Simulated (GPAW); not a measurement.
GPAW run on CdTe (Imm2, 2 atoms in the cell): self-consistent single point.

Level of theory: PBE, GPAW PAW datasets PBE (gpaw-data 1.0.1) (plane waves; GPAW 25.7.0).

The change in words: 1 x 1 x 1 supercell, one Cd atom moved by 0.02 angstrom along z. Reference geometry:
```yaml
crystal:
  lattice:
    - [0.00000, 3.24972, 3.24972]
    - [3.24972, 0.00000, 3.24972]
    - [3.24972, 3.24972, 0.00000]
  atoms:
    - { symbol: Cd, position: [0.00000, 0.00000, 0.00000] }
    - { symbol: Te, position: [0.25000, 0.25000, 0.25000] }
```

Reference input (self-consistent single point, DFT PBE, plane waves, GPAW PAW datasets PBE (gpaw-data 1.0.1)): mode = pw; ecut = 550 eV; xc = PBE; kpts = 6 6 6; mesh shift (steps) = 0 0 0; occupations.name = fermi-dirac; occupations.width = 0.05 eV; nbands = -4; convergence.density = 1e-05 e/electron; convergence.bands = -2; symmetry.symmorphic = false; symmetry.tolerance = 0.0005. This run's input differs from it in these lines:

```diff
@@ -8,3 +8,3 @@
                     [3.249720, 3.249720, 0.000000]],
-              positions=[[0.000000, 0.000000, 0.000000],
+              positions=[[0.000000, 0.000000, 0.019999],
                          [1.624860, 1.624860, 1.624860]],
```

Output, abridged:

```
     iter     time        total  log10-change:
                         energy   eigst   dens
iter:   1 --:--:--    -5.266027   +0.32
iter:   2 --:--:--    -5.225513   -0.84  -1.26
iter:   3 --:--:--    -5.066049   -1.18  -1.29
iter:   4 --:--:--    -5.066630   -2.47  -1.64
iter:   5 --:--:--    -5.076222   -2.03  -1.67
iter:   6 --:--:--    -5.055736   -2.89  -2.24
iter:   7 --:--:--    -5.054856   -4.02  -2.63
iter:   8 --:--:--    -5.053748c  -3.43  -2.71
iter:   9 --:--:--    -5.053844c  -4.74  -3.27
iter:  10 --:--:--    -5.053679c  -4.35  -3.23
iter:  11 --:--:--    -5.053695c  -5.58  -3.55
iter:  12 --:--:--    -5.053670c  -5.47  -3.74
iter:  13 --:--:--    -5.053670c  -7.56c -4.27
iter:  14 --:--:--    -5.053670c  -7.52c -4.26
iter:  15 --:--:--    -5.053670c  -6.55  -4.29
iter:  16 --:--:--    -5.053670c  -8.27c -4.61
iter:  17 --:--:--    -5.053670c  -7.76c -4.62
iter:  18 --:--:--    -5.053670c  -8.82c -4.86
iter:  19 --:--:--    -5.053670c  -9.13c -5.24c
Converged after 19 iterations.

Dipole moment: (-4.482453, -4.482453, -4.948935) |e|*Ang

Energy contributions relative to reference atoms: (reference = -336963.801770)

Kinetic:        +18.965565
Potential:      -17.399389
External:        +0.000000
XC:              -6.880641
Entropy (-ST):   -0.000008
Local:           +0.260800
SIC:             +0.000000
--------------------------
Free energy:     -5.053674
Extrapolated:    -5.053670

Showing only first 2 kpts
 Kpt  Band  Eigenvalues  Occupancy
  0     7      3.64611    1.99935
  0     8      3.66123    1.99912
  0     9      4.39029    0.00212
  0    10      8.23466    0.00000

  1     7      2.41542    2.00000
  1     8      3.28043    2.00000
  1     9      6.27665    0.00000
  1    10      8.33020    0.00000

Fermi level: 4.04778

Gap: 0.729 eV
Transition (v -> c):
  (s=0, k=0, n=8, [0.00, 0.00, 0.00]) -> (s=0, k=0, n=9, [0.00, 0.00, 0.00])
No difference between direct/indirect transitions
Energy (eV): -5.05367

Forces in eV/Ang:
  0 Cd    0.00000   -0.00000   -0.08879
  1 Te    0.00000   -0.00000    0.08899

Stress tensor:
    -0.011083    -0.001763     0.000000
    -0.001763    -0.011083     0.000000
     0.000000     0.000000    -0.011042
Stress (GPa, Voigt): [-1.7757 -1.7757 -1.7691  0.      0.     -0.2824]
```

The run converged in 19 iterations. GPAW prints stress with tension positive. Against the reference run the free energy hardly moves (within 1 meV/atom), the pressure stays at 1.77 GPa, the largest force goes from 0.000 to 0.089 eV/Å and the gap on the mesh goes from 0.744 to 0.729 eV.

The starting cell has typed, rounded lattice constants, without a prior relaxation at this level. Its lattice was rescaled by up to half a per cent. For this run, on top of that: 1 x 1 x 1 supercell, one Cd atom moved by 0.02 angstrom along z. Spin-orbit coupling is off.
